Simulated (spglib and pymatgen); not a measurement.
Space group Pnma (No. 62); a = 10.742 Å, b = 4.356 Å, c = 14.921 Å, α = 90.00°, β = 90.00°, γ = 90.00°

```tsv
atom	site	symmetry	x	y	z
Yb	4c	.m.	0.0507	0.7500	0.1119
Yb	4c	.m.	0.3989	0.2500	0.1043
Pb	4c	.m.	0.2330	0.7500	0.3041
S	4c	.m.	0.1746	0.2500	0.1823
S	4c	.m.	0.1959	0.2500	0.4938
S	4c	.m.	0.0394	0.2500	0.7050
S	4c	.m.	0.3730	0.2500	0.4286
```

Problem. Which reflections appear in the electron diffraction pattern down [100]?

Solution. one of each Friedel pair, out to 0.54 1/Å (kinematic intensities, thin crystal, no double diffraction; above 0.5 % of the strongest):

```csv
hkl,g (1/Å),d (Å),I (%)
002,0.134,7.460,1.6
011,0.239,4.181,7.7
0 1 -1,0.239,4.181,7.7
004,0.268,3.730,10
013,0.305,3.277,13
0 1 -3,0.305,3.277,13
015,0.406,2.462,1.3
0 1 -5,0.406,2.462,1.3
020,0.459,2.178,100
022,0.478,2.091,0.7
0 2 -2,0.478,2.091,0.7
017,0.522,1.915,0.8
0 1 -7,0.522,1.915,0.8
024,0.532,1.881,4.1
0 2 -4,0.532,1.881,4.1
008,0.536,1.865,0.6
```

Coordinates from mp-1193466 of the Materials Project (computed, not measured). (spglib and pymatgen; tolerance 0.01 Å.)
